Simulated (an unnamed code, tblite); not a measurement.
Dissociation curve of CB (cation, charge +1), lowest triplet found (which spin is the ground state isn't settled by this scan). Each curve is given relative to its own lowest point between 1.25 and 1.71 Å, where full CI is lowest.

| R / Å | A | B | C |
|---|---|---|---|
| 1.16 | 137.6 | 57.5 | 140.1 |
| 1.25 | 64.0 | 10.3 | 65.9 |
| 1.32 | 30.4 | 0.0 | 31.9 |
| 1.39 | 11.2 | 2.9 | 12.2 |
| 1.47 | 1.4 | 13.9 | 1.9 |
| 1.53 | 0.0 | 24.9 | 0.0 |
| 1.58 | 1.5 | 35.3 | 1.1 |
| 1.62 | 4.0 | 44.2 | 3.2 |
| 1.67 | 8.3 | 55.9 | 6.9 |
| 1.71 | 12.3 | 65.5 | 10.5 |

Energies in mEh.

**Question.** Which curve belongs to which method? The methods are the unnamed code with CASSCF(6,8)/aug-cc-pVDZ; tblite with GFN2-xTB, 300 K electronic temperature; FIC MRCISD+Q on CASSCF(6,8)/aug-cc-pVDZ, frozen core (unnamed code).

**Answer.** A is CASSCF(6,8); B is GFN2-xTB; C is MRCISD+Q.

The scan ran from 1.16 to 5.49 Å; beyond the distances shown full CI changes its symmetry label.
